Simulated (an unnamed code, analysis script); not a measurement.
**Turning one moment of FeBiO3: two constants from two angles**

Does a Heisenberg term describe FeBiO3? Work out the constants by hand from 90° and 180°, and test them at other angles.

Method: LDA with U = 4.5 eV on Fe d, PAW set soft_2 (files made for PBE), in the unnamed code.

**1. The starting structure**

Symmetry: R-3m, No. 166, trigonal system. Conventional cell: a = 5.569 Å, b = 5.569 Å, c = 6.893 Å, α = 90.00°, β = 90.00°, γ = 120.00°. Nearest to Fe lie 6 O at 1.98 Å. Nearest to Bi lie 12 O at 2.78 to 2.80 Å. O has 2 Fe at 1.98 Å and 4 Bi at 2.78 to 2.80 Å nearest. Nearest to O lie 2 Fe at 1.98 Å and 4 Bi at 2.78 to 2.80 Å. Farther neighbours and most contacts between anions are not listed.

The cell of this run holds 10 atoms, 2 of them with a starting moment; values «a cell» refer to the cell of the run in question.

**2. One of the runs**

input.yaml reads:

```yaml
crystal:
  lattice:
    - [2.7847143978, 1.6077556072, 2.2975621059]
    - [-2.7847143978, 1.6077556072, 2.2975621059]
    - [0.0, -6.4310224286, 4.5951242118]
  atoms:
    - { symbol: Fe, position: [0.5, 0.5, 0.25], spin: 3.85, spin_axis: [0.0, 0.0, 1.0] }
    - { symbol: Fe, position: [0.5, 0.5, 0.75], spin: 3.85, spin_axis: [0.0, 0.0, -1.0] }
    - { symbol: Bi, position: [0.0, 0.0, 0.0] }
    - { symbol: Bi, position: [0.0, 0.0, 0.5] }
    - { symbol: O, position: [0.0, 0.5, 0.25] }
    - { symbol: O, position: [0.0, 0.5, 0.75] }
    - { symbol: O, position: [0.5, 0.0, 0.25] }
    - { symbol: O, position: [0.5, 0.0, 0.75] }
    - { symbol: O, position: [0.5, 0.5, 0.0] }
    - { symbol: O, position: [0.5, 0.5, 0.5] }
kpoints:
  mp_grid: { grid: [7, 7, 4] }
hamiltonian:
  xc: lda
  hubbard: { sites: [{ species: Fe, l: d, u_eff: 4.5 }] }
scf:
  occupations: { method: fermi_dirac, width: 0.02 }
  max_iter: 120
  convergence: { dr2_threshold: 1.0e-08 }
basis:
  ecutwfc: 420.0
magnetization:
  noncollinear: true
magnetic_configurations:
  lock: { kind: ray, floor_fraction: 0.25 }
  seed: rotate
  angular_fan:
    site: 1
    rotation_axis: [0, 1, 0]
    angles_deg: [0, 15, 30, 60, 90, 120, 150, 180]
checkpoint:
  read: start
```

Command:

```
> dft run input.yaml --threads 4 --pin off --max-ram 8192MiB --backend cpu --events-out ev --progress --plain --runs-dir out
```

Numbers of over 12 decimals in the logs are rounded to 6 here.

What it wrote:

```text
[...]
fan1.120                 converged     -36333.4706745                  +182.727     2.97e-5       3.53e-2      1    0     2
  fan1.150                 converged     -36333.4060004                  +247.394     1.70e-4       2.46e-2      1    0     2
  fan1.180                 converged     -36333.3839881                  +269.415    9.94e-14      1.99e-13      0    0     4
  no lower state was looked for behind 9 of the runs: none is made under a magnetisation constraint held to the close
[key lines of the parts left out:]
SCF converged after 8 iterations
Magnetization: |M| = 0.0000 μB,  M = (+0.0000, -0.0000, -0.0000) μB
Free energy (F): -36333.653403 eV
Fermi energy:    12.383591 eV
```

It took 23 min on 4 threads of Arm Neoverse V2, shared host; peak memory 2.8 GiB.

**3. The energies**

The batch turns atom 1 of the input (counted from 0, Fe) about y, from the antiferromagnetic reference. Energies are those of the cell, corrected to the locked directions.

| angle θ (°) | E (meV) | turned moment (μB) |
| --- | --- | --- |
| 0 | 0.00 | 3.857 |
| 15 | 3.37 | 3.858 |
| 30 | ? | 3.859 |
| 60 | 52.18 | 3.863 |
| 90 | 111.74 | 3.872 |
| 120 | 182.73 | 3.887 |
| 150 | 247.39 | 3.908 |
| 180 | 269.42 | 3.911 |

Wanted: E at 30°.

**4. Two constants**

A bilinear term goes as cos θ and a biquadratic one as cos²θ, so E(θ) = A (1 − cos θ) + B sin²θ. At 180° the sine vanishes: A = E(180°)/2 = 269.42/2 = 134.710 meV. At 90°, E = A + B, so B = 111.74 − (134.710) = -22.970 meV.

| θ (°) | from A and B (meV) | computed (meV) |
| --- | --- | --- |
| 15 | 3.05 | 3.37 |
| 60 | 50.13 | 52.18 |
| 120 | 184.84 | 182.73 |
| 150 | 245.63 | 247.39 |

At 30°: 134.710 × 0.1340 + (-22.970) × 0.2500 = 12.31 meV.

**5. Outcome**

| Property | Result |
| --- | --- |
| A | 135 meV |
| B | -23.0 meV |
| predicted at 30° | 12.3 meV |
| computed at 30° | 13.4 meV |

The two constants predict 12.31 meV, and the batch gave 13.39 meV. |B| is 17 % of |A|, so a Heisenberg term alone is not enough. A > 0: the reference is the lower of the two collinear ends. With two magnetic atoms a cell and E = −Σ J e·e over ordered pairs, A = 2 s J_sum with s = -1 for the reference, so the couplings of one atom to all images of the other sum to -67.4 meV. Couplings of the turned atom to its own images don't enter, and spin–orbit coupling is switched off. One collinear start was made, and the real order can be another. The mesh is coarse for a state with partly filled levels, so small values and close rankings are not settled. The state has partly filled levels, and there a U can create or enlarge moments.

[Logs and program files are shortened in this print: banners, set-up blocks, solver, clock and traceback lines can be left out without a mark of their own.]

[Logs are printed without paths, hosts, clocks, repeated set-up lines and the standing remarks that a program may print on its own settings, such as how far it seeks lower states.]

[Hosts, paths, dates, database ids (printed as entryN), source tags and the programs' standing remarks are cut or masked in the printed files.]
